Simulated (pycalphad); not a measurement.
Computed with pycalphad from the COST 507 light-alloy database (1999), at 1 atm. No gas phase is included, though pure Mg would boil below 1377 °C. The database dates from 1999; later assessments differ in places, in temperatures and in the compounds included. Diffusion is slow at the low end, where real alloys seldom reach equilibrium.

Molar enthalpy of Al-0.2322Mg-1.756Mn (wt.%) in equilibrium (SER reference):

```json
[
 {"T (°C)": "1377", "H (kJ/mol)": "51.07", "phases": "LIQUID"},
 {"T (°C)": "1297", "H (kJ/mol)": "48.51", "phases": "LIQUID"},
 {"T (°C)": "1217", "H (kJ/mol)": "45.96", "phases": "LIQUID"},
 {"T (°C)": "1137", "H (kJ/mol)": "43.41", "phases": "LIQUID"},
 {"T (°C)": "1057", "H (kJ/mol)": "40.86", "phases": "LIQUID"},
 {"T (°C)": "977", "H (kJ/mol)": "38.31", "phases": "LIQUID"},
 {"T (°C)": "897", "H (kJ/mol)": "35.77", "phases": "LIQUID"},
 {"T (°C)": "817", "H (kJ/mol)": "33.22", "phases": "LIQUID"},
 {"T (°C)": "737", "H (kJ/mol)": "30.67", "phases": "LIQUID"},
 {"T (°C)": "697", "H (kJ/mol)": "29.40", "phases": "LIQUID"},
 {"T (°C)": "657", "H (kJ/mol)": "26.73", "phases": "LIQUID + FCC_A1"},
 {"T (°C)": "617", "H (kJ/mol)": "15.95", "phases": "FCC_A1 + AL6MN"},
 {"T (°C)": "577", "H (kJ/mol)": "14.54", "phases": "FCC_A1 + AL6MN"},
 {"T (°C)": "497", "H (kJ/mol)": "11.93", "phases": "FCC_A1 + AL6MN"},
 {"T (°C)": "417", "H (kJ/mol)": "9.49", "phases": "FCC_A1 + AL12MN"},
 {"T (°C)": "337", "H (kJ/mol)": "7.17", "phases": "FCC_A1 + AL12MN"},
 {"T (°C)": "257", "H (kJ/mol)": "4.95", "phases": "FCC_A1 + AL12MN"},
 {"T (°C)": "177", "H (kJ/mol)": "2.79", "phases": "FCC_A1 + AL12MN"},
 {"T (°C)": "97", "H (kJ/mol)": "0.72", "phases": "FCC_A1 + AL12MN"}
]
```

Cooling from 697 °C to 617 °C, across the freezing range, releases 13.4 kJ/mol, or 494 J/g. The slope is 32 J/(mol K) in the liquid and 35 J/(mol K) just below the solidus, where it includes any heat of precipitation. Liquidus 657 °C, solidus 654 °C. Changes were sought between steps of 40 K, so a narrower field can be missed.

Database names, with the compositions (at.%) that they take in these runs: AL6MN: Al 86 Mn 14; AL12MN: Al 92 Mn 8. FCC_A1 is fcc.
